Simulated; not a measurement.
Unnamed-code run on PbCl2 (P4_2/mnm, 6 atoms in the cell): self-consistent single point.

Level of theory: r2SCAN, default PAW files made with PBE (plane waves; the unnamed code).

```yaml
crystal:
  lattice:
    - [6.69608, 0.00000, 0.00000]
    - [0.00000, 6.69608, 0.00000]
    - [0.00000, 0.00000, 4.31231]
  atoms:
    - { symbol: Pb, position: [0.00000, 0.00000, 0.00000] }
    - { symbol: Pb, position: [0.50000, 0.50000, 0.50000] }
    - { symbol: Cl, position: [0.30496, 0.30496, 0.00000] }
    - { symbol: Cl, position: [0.80496, 0.19504, 0.50000] }
    - { symbol: Cl, position: [0.19504, 0.80496, 0.50000] }
    - { symbol: Cl, position: [0.69504, 0.69504, 0.00000] }
```

Reference input (self-consistent single point, DFT, r2SCAN, plane waves, default PAW files made with PBE): basis.ecutwfc = 500 eV; kpoints.mp_grid.grid = 4 4 5; hamiltonian.xc = r2scan; hamiltonian.pseudopotentials = {kind: paw} (the program's default PAW files); scf.occupations.method = methfessel_paxton; scf.occupations.width = 0.1 eV. This run's input differs from it in these lines:

Input for the unnamed code:
```diff
@@ -14,3 +14,3 @@
 basis:
-  ecutwfc: 500.0 eV
+  ecutwfc: 300.0 eV
 kpoints:
```

Output (repeated stretches shortened):

```
SCF iter   1: F=—  HF=-28183.678835 eV  |F-HF|=—  |Δ(HF+E_count)|=         —  Δρ=4.83e-3  dr2=2.53e-2  dr2_τ=9.91e-3  ethr=1.77e-3  ⟨swp⟩=6.6  Hψ=2842  notcnv=0
all-band conjugate gradients solve this SCF's bands
preconditioner: auto → Resta (q_TF=auto, 2.219 Å⁻¹)
SCF iter   2: F=—  HF=-28183.707327 eV  |F-HF|=—  |Δ(HF+E_count)|=   2.85e-2  S|Δr|=    0.00e0  Δρ=2.48e-3  dr2=7.42e-3  dr2_τ=3.06e-4  ethr=4.52e-5  ⟨swp⟩=2.1  Hψ=1330  notcnv=0  defer=19
   [... lines left out ...]
SCF iter   4: F=—  HF=-28183.708429 eV  |F-HF|=—  |Δ(HF+E_count)|=   1.49e-4  S|Δr|=    0.00e0  Δρ=9.22e-5  dr2=1.76e-5  dr2_τ=3.28e-6  ethr=8.61e-7  ⟨swp⟩=2.0  Hψ=836  notcnv=0  defer=19
SCF iter   5: F=—  HF=-28183.708440 eV  |F-HF|=—  |Δ(HF+E_count)|=   1.11e-5  S|Δr|=    0.00e0  Δρ=3.04e-5  dr2=1.73e-6  dr2_τ=6.14e-8  ethr=3.14e-8  ⟨swp⟩=2.5  Hψ=1029  notcnv=0  defer=19
SCF iter   6: F=-28183.708442 eV  HF=-28183.708442 eV  |F-HF|=4.95e-8  |Δ(HF+E_count)|=   2.07e-6  S|Δr|=    0.00e0  Δρ=3.90e-6  dr2=4.46e-8  dr2_τ=8.98e-10  ethr=1.79e-10  ⟨swp⟩=7.5  Hψ=3238  notcnv=0
SCF 1 converged in 6 iterations: F = -28183.708442 eV  dr2 = 4.46e-8
Stability not checked (fill_not_monotonic)
Free energy (F): -28183.708442 eV
Internal energy: -28183.708442 eV  (E = F + TS)
E sigma→0 (E₀):  -28183.708442 eV
Fermi energy:    4.443540 eV
--- Forces (eV/Å), atoms counted from 1 ---
  atom   1  Pb     0.00000000    -0.00000000     0.00000000
  atom   2  Pb     0.00000000     0.00000000     0.00000000
  atom   3  Cl    -0.18589152    -0.18589152     0.00000000
  atom   4  Cl    -0.18589152     0.18589152     0.00000000
  atom   5  Cl     0.18589152    -0.18589152     0.00000000
  atom   6  Cl     0.18589152     0.18589152     0.00000000
--- Stress (GPa, compression-positive) ---
        1.412529       0.000000       0.000000
        0.000000       1.412529       0.000000
        0.000000       0.000000       2.792069
  P = ⅓ Tr σ = 1.8724 GPa (18.724 kbar)
  The stress holds the Pulay correction. Without it, at fixed plane waves, as pw.x and ABINIT print it: P = 0.7374 GPa
```

The run converged in 6 iterations. Against the reference run the free energy goes up by 22.3 meV/atom, the pressure moves little (1.89 to 1.87 GPa), the largest force hardly changes (0.264 to 0.263 eV/Å) and the gap on the mesh moves little (3.414 to 3.423 eV).

The starting cell was generated: these elements placed on a structure prototype, without a prior relaxation; it need not be a known phase or ordering of this composition. Spin-orbit coupling is off. The unnamed code's pressure includes its estimate of the finite-basis (Pulay) stress. Without the estimate this run gives 0.74 GPa. The cutoff lies below the one recommended for these files.
